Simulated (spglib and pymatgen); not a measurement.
```yaml
crystal:
  lattice:
    - [7.76475, 0.00000, 0.00000]
    - [0.00000, 19.32223, 0.00000]
    - [-2.90616, 0.00000, 7.19905]
  atoms:
    - { symbol: Sr, position: [0.21140, 0.81770, 0.00960] }
    - { symbol: Sr, position: [0.78860, 0.18230, 0.99040] }
    - { symbol: Sr, position: [0.78860, 0.31770, 0.49040] }
    - { symbol: Sr, position: [0.21140, 0.68230, 0.50960] }
    - { symbol: Sr, position: [0.25860, 0.56010, 0.01090] }
    - { symbol: Sr, position: [0.74140, 0.43990, 0.98910] }
    - { symbol: Sr, position: [0.74140, 0.06010, 0.48910] }
    - { symbol: Sr, position: [0.25860, 0.93990, 0.51090] }
    - { symbol: Sr, position: [0.26310, 0.06160, 0.00500] }
    - { symbol: Sr, position: [0.73690, 0.93840, 0.99500] }
    - { symbol: Sr, position: [0.73690, 0.56160, 0.49500] }
    - { symbol: Sr, position: [0.26310, 0.43840, 0.50500] }
    - { symbol: Sn, position: [0.20770, 0.37740, 0.02830] }
    - { symbol: Sn, position: [0.79230, 0.62260, 0.97170] }
    - { symbol: Sn, position: [0.79230, 0.87740, 0.47170] }
    - { symbol: Sn, position: [0.20770, 0.12260, 0.52830] }
    - { symbol: Sn, position: [0.32140, 0.24360, 0.41010] }
    - { symbol: Sn, position: [0.67860, 0.75640, 0.58990] }
    - { symbol: Sn, position: [0.67860, 0.74360, 0.08990] }
    - { symbol: Sn, position: [0.32140, 0.25640, 0.91010] }
    - { symbol: As, position: [0.00380, 0.55480, 0.25820] }
    - { symbol: As, position: [0.99620, 0.44520, 0.74180] }
    - { symbol: As, position: [0.99620, 0.05480, 0.24180] }
    - { symbol: As, position: [0.00380, 0.94520, 0.75820] }
    - { symbol: As, position: [0.02490, 0.31720, 0.22200] }
    - { symbol: As, position: [0.97510, 0.68280, 0.77800] }
    - { symbol: As, position: [0.97510, 0.81720, 0.27800] }
    - { symbol: As, position: [0.02490, 0.18280, 0.72200] }
    - { symbol: As, position: [0.50810, 0.43650, 0.25240] }
    - { symbol: As, position: [0.49190, 0.56350, 0.74760] }
    - { symbol: As, position: [0.49190, 0.93650, 0.24760] }
    - { symbol: As, position: [0.50810, 0.06350, 0.75240] }
    - { symbol: As, position: [0.52510, 0.19510, 0.22730] }
    - { symbol: As, position: [0.47490, 0.80490, 0.77270] }
    - { symbol: As, position: [0.47490, 0.69510, 0.27270] }
    - { symbol: As, position: [0.52510, 0.30490, 0.72730] }
```

Task: What is the symmetry of this crystal? Give space group, standard cell and sites.

Result: Monoclinic, point group 2/m, Pearson symbol mP36; the primitive cell holds 36 atoms. Sites, in one of the equivalent choices of origin:

Space group P2₁/c (No. 14); a = 7.765 Å, b = 19.322 Å, c = 7.764 Å, α = 90.00°, β = 111.98°, γ = 90.00°

```tsv
atom	site	symmetry	x	y	z
Sr	4e	1	0.2114	0.8177	0.0096
Sr	4e	1	0.2586	0.5601	0.0109
Sr	4e	1	0.2631	0.0616	0.0050
Sn	4e	1	0.2077	0.3774	0.0283
Sn	4e	1	0.3214	0.2436	0.4101
As	4e	1	0.0038	0.5548	0.2582
As	4e	1	0.0249	0.3172	0.2220
As	4e	1	0.5081	0.4365	0.2524
As	4e	1	0.5251	0.1951	0.2273
```

Coordinates from mp-1195093 of the Materials Project (computed, not measured). Analysis: spglib and pymatgen, 0.01 Å.
